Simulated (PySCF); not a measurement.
Gas-phase reaction: C₂H₄ = C₂H₂ (acetylene) + 2 H

Method: PySCF energies (xtb for GFN2) plus ideal-gas RRHO corrections (1 bar). 'Table' is the NASA 1993 thermochemical table (part measured, part estimated). † marks an energy on the PBE0/def2-TZVP geometry and frequencies; other levels use their own. MP2 and CCSD(T) freeze the core. Open shells (unrestricted): H (multiplicity 2); the rest are closed-shell singlets. GFN2 has no spin-polarisation term. MP2 isn't extrapolated to the basis-set limit. CCSD(T) isn't extrapolated to the basis-set limit.

Levels: a) PBE0/def2-QZVP†; b) MP2/def2-TZVPP†; c) GFN2-xTB; d) CCSD(T)/def2-SVP†; e) HF/def2-TZVP†.

Problem. Order the levels by the distance of their ΔH°(298 K) from the table for this reaction, closest first.

Solution. a (+4 kJ), d (-13 kJ), b (-31 kJ), c (+68 kJ), e (-102 kJ)

The table gives 612 kJ. The order holds for this reaction alone, and for the 1993 entries, some of which have been revised since.
